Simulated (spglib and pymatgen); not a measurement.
Space group P4/nmm, origin choice 1 (No. 129); a = b = 12.738 Å, c = 5.947 Å, α = β = γ = 90.00°

```csv
atom,site,symmetry,x,y,z
Te,2c,4mm,0.0000,0.5000,0.0884
I,8i,.m.,0.0000,0.2661,0.0961
I,2c,4mm,0.5000,0.0000,0.4079
I,4f,2mm.,0.0000,0.0000,0.2454
```

In the conventional cell, repeated periodically, the I atom at (0.0000, 0.0000, 0.2454) of the first cell is removed; no atom relaxes.

Question: What space group results, and how do the sites split?

Answer: Orthorhombic, point group mm2 (order 4, from 16), Pearson symbol oP15. (No energy is implied.) Sites in one of the equivalent settings:

Space group Pmm2 (No. 25); a = 12.7380 Å, b = 12.7380 Å, c = 5.9473 Å, α = 90.00°, β = 90.00°, γ = 90.00°

```json
[
 {"atom": "Te", "site": "1c", "symmetry": "mm2", "x": "0.5000", "y": "0.0000", "z": "0.9116"},
 {"atom": "Te", "site": "1b", "symmetry": "mm2", "x": "0.0000", "y": "0.5000", "z": "0.0884"},
 {"atom": "I", "site": "2h", "symmetry": "m..", "x": "0.5000", "y": "0.2339", "z": "0.9039"},
 {"atom": "I", "site": "2e", "symmetry": ".m.", "x": "0.2661", "y": "0.0000", "z": "0.9039"},
 {"atom": "I", "site": "2g", "symmetry": "m..", "x": "0.0000", "y": "0.2661", "z": "0.0961"},
 {"atom": "I", "site": "2f", "symmetry": ".m.", "x": "0.2339", "y": "0.5000", "z": "0.0961"},
 {"atom": "I", "site": "1c", "symmetry": "mm2", "x": "0.5000", "y": "0.0000", "z": "0.4079"},
 {"atom": "I", "site": "1b", "symmetry": "mm2", "x": "0.0000", "y": "0.5000", "z": "0.5921"},
 {"atom": "I", "site": "1a", "symmetry": "mm2", "x": "0.0000", "y": "0.0000", "z": "0.7546"},
 {"atom": "I", "site": "1d", "symmetry": "mm2", "x": "0.5000", "y": "0.5000", "z": "0.7546"},
 {"atom": "I", "site": "1d", "symmetry": "mm2", "x": "0.5000", "y": "0.5000", "z": "0.2454"}
]
```

Structure: Materials Project mp-725294, relaxed with DFT. By spglib and pymatgen, symprec 0.01 Å.
